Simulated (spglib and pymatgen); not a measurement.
```cif
data_H4Ni2Pr2Sn2
_chemical_formula_sum 'Pr2 Ni2 Sn2 H4'
_space_group_name_H-M_alt 'P63/mmc'
_space_group_IT_number 194
_space_group_name_Hall '-P 6c 2c'
_cell_length_a 4.41130
_cell_length_b 4.41130
_cell_length_c 8.56632
_cell_angle_alpha 90.000
_cell_angle_beta 90.000
_cell_angle_gamma 120.000
loop_
_atom_site_label
_atom_site_type_symbol
_atom_site_symmetry_multiplicity
_atom_site_Wyckoff_symbol
_atom_site_fract_x
_atom_site_fract_y
_atom_site_fract_z
_atom_site_occupancy
Pr1 Pr 2 a 0.00000 0.00000 0.00000 1
Ni1 Ni 2 d 0.66667 0.33333 0.25000 1
Sn1 Sn 2 c 0.33333 0.66667 0.25000 1
H1 H 4 f 0.66667 0.33333 0.06353 1
```

Q: Compute the powder pattern for Cu Kα radiation (λ = 1.54184 Å).

A: Simulated powder pattern, Cu Kα, λ = 1.54184 Å (kinematic, ideal powder, no thermal factors, no anomalous dispersion; the 30 strongest lines at most, above 1 %, up to 2θ = 90°):

| 2θ (°) | I/Imax (%) | hkl |
|---|---|---|
| 20.74 | 1.6 | (0002) |
| 23.28 | 4.1 | (1 0 -1 0) |
| 25.53 | 6.3 | (1 0 -1 1) |
| 31.38 | 100 | (1 0 -1 2) |
| 39.40 | 2.4 | (1 0 -1 3) |
| 40.92 | 48 | (1 1 -2 0) |
| 42.20 | 14 | (0004) |
| 46.30 | 1.1 | (1 1 -2 2) |
| 48.75 | 1.3 | (1 0 -1 4) |
| 48.85 | 1.1 | (2 0 -2 1) |
| 52.45 | 23 | (2 0 -2 2) |
| 60.23 | 29 | (1 1 -2 4) |
| 68.59 | 20 | (2 1 -3 2) |
| 70.40 | 9.5 | (1 0 -1 6) |
| 74.51 | 7.8 | (3 0 -3 0) |
| 84.77 | 5.8 | (2 0 -2 6) |
| 88.70 | 5.1 | (2 2 -4 0) |
| 89.55 | 9.9 | (3 0 -3 4) |

Structure: Materials Project mp-510581, relaxed with DFT. (spglib and pymatgen; tolerance 0.01 Å.)
